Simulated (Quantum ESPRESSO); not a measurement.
An isovalent swap in KNbO$_{3}$: field gradients

Host, cell and atoms relaxed with PBE and no dispersion term (field gradients by a PBE PAW density (pw.x of a modified build of Quantum ESPRESSO, JTH datasets) with the all-electron reconstruction of Petrilli and co-workers, 22.5 Ha, k-mesh 6×6×6 through Γ):

```
site               site symmetry  Vzz (10²¹ V/m²)   η_Q  ∣C_Q∣ (MHz)
-----------------  -------------  ---------------  ----  -----------
K (atom 1)                  m-3m                0     –      0 (³⁹K)
Nb (atom 2)                 m-3m                0     –     0 (⁹³Nb)
O (atoms 3, 4, 5)          4/mmm             1.67  0.00   1.04 (¹⁷O)
```

Its cell: a = b = c = 4.0244 Å, α = β = γ = 90.00°.

Changed cell (atom 3 is the new one; 22.5 Ha, k-mesh 6×6×6 through Γ):

```xyz
5
Lattice="4.9259 0.0000 0.0000 0.0000 4.0478 0.0000 0.0000 0.0000 4.0478" Properties=species:S:1:pos:R:3 pbc="T T T"
K      0.0000     0.0000     0.0000
Nb     2.4630     2.0239     2.0239
S      0.0000     2.0239     2.0239
O      2.4630     0.0000     2.0239
O      2.4630     2.0239     0.0000
```
The cell was made here from a computed Materials Project entry: one of 3 O replaced by S, cell and atoms relaxed (PBE without dispersion, pw.x of Quantum ESPRESSO, symmetry kept). The parent is KNbO3 in Pm-3m. The swapped cell is a model, not a known phase. Stability against distortions was not tested. The run has no spin polarisation.

Quadrupole moments taken as inputs (sizes, barn, from the tables of PySCF and pymatgen): ³⁹K 0.0585, ⁹³Nb 0.32, ¹⁷O 0.0256, ³³S 0.0678.

Convention: |Vzz| is the largest principal value, η_Q = (Vxx − Vyy)/Vzz, |C_Q| = |eQVzz/h|. Cores are frozen. Against all-electron runs on small test molecules, this scheme's |Vzz| missed by +10 % on K, −3 % on S, −2 to +6 % on O. Nb had no test against all-electron runs.

### Question
What do the sites of the changed cell show?

### Answer
| site | distance to atom 3 (Å) | Vzz (10²¹ V/m²) | η_Q | ∣C_Q∣ (MHz) |
|---|---|---|---|---|
| K (atom 1) | 2.86 | 3.01 | 0.00 | 4.26 |
| Nb (atom 2) | 2.46 | 14.87 | 0.00 | 115 |
| S (atom 3) | – | 6.78 | 0.00 | 11.1 |
| O (atoms 4, 5) | 3.19 | -2.93 | 0.27 | 1.81 |
The swap repeats in every cell, so this is an ordered compound and not a dilute impurity.
